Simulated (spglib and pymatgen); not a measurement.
Simulated powder pattern, Fe Kα, λ = 1.93735 Å (kinematic, ideal powder, no thermal factors, no anomalous dispersion; the 14 strongest lines at most, above 1 %, up to 2θ = 90°):

```csv
2θ (°),I/Imax (%)
12.91,21
25.98,41
29.17,25
32.43,96
32.77,96
32.77,96
33.15,100
36.67,32
37.97,72
39.41,27
53.78,22
53.85,23
55.39,20
56.36,23
```

Task: Which structure gives this pattern?
(A) SrTeO3, P1 (No. 1), a = 5.9555 Å, b = 9.2008 Å, c = 12.3190 Å, α = 110.47°, β = 90.05°, γ = 90.83°
(B) In6TeO12, R-3, hexagonal axes (No. 148), a = b = 9.4837 Å, c = 9.0347 Å, α = β = 90.00°, γ = 120.00°
(C) Sr4Ti3O10, I4/mmm (No. 139), a = b = 3.9107 Å, c = 28.1832 Å, α = β = γ = 90.00°
(D) HgTeO3, P-1 (No. 2), a = 6.1979 Å, b = 7.4151 Å, c = 7.5221 Å, α = 93.15°, β = 113.76°, γ = 92.41°

Result: A, SrTeO3, P1 (No. 1), a = 5.9555 Å, b = 9.2008 Å, c = 12.3190 Å, α = 110.47°, β = 90.05°, γ = 90.83°

Other candidates: HgTeO3, DFT-relaxed, Materials Project mp-28318; In6TeO12, DFT-relaxed, Materials Project mp-22189; Sr4Ti3O10, DFT-relaxed, Materials Project mp-31213.

The structure is the DFT-relaxed one (GGA, GGA+U or r2SCAN) of Materials Project entry mp-662523. By spglib and pymatgen, symprec 0.01 Å.
